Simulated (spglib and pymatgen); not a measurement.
Film: Zr5Ge3, P6₃/mcm (No. 193), a = b = 8.0772 Å, c = 5.6199 Å, α = β = 90.00°, γ = 120.00°.

Substrate: CaF2, Fm-3m (No. 225), a = b = c = 5.5160 Å, α = β = γ = 90.00°; face (110).

### Question
How well do low-index faces of Zr5Ge3 match CaF2 (110)? Give a small common cell within about 3 % in length and 1 % in angle.

### Answer
One answer among several that fit: lattice matching after Zur and McGill, cells up to 250 Å², about 3 % in length and 1 % in angle, strain as put on the film; geometry alone, chemistry at the interface ignored.

| film face | film meshes | substrate meshes | area (Å²) | side 1 (Å) | side 2 (Å) | angle (°) | strain 1 (%) | strain 2 (%) |
|---|---|---|---|---|---|---|---|---|
| (001) | none | – | – | – | – | – | – | – |
| (100) | 3 | 6 | 129.1 | 9.55 | 13.51 | 90.0 | -2.9 | -2.4 |
| (110) | 2 | 7 | 150.6 | 5.52 | 27.30 | 90.0 | -1.8 | -2.4 |
| (101) | none | – | – | – | – | – | – | – |

CaF2: Structure: Materials Project mp-2741, relaxed with DFT.

Coordinates from mp-17706 of the Materials Project (computed, not measured). Worked out with spglib and pymatgen to 0.01 Å.
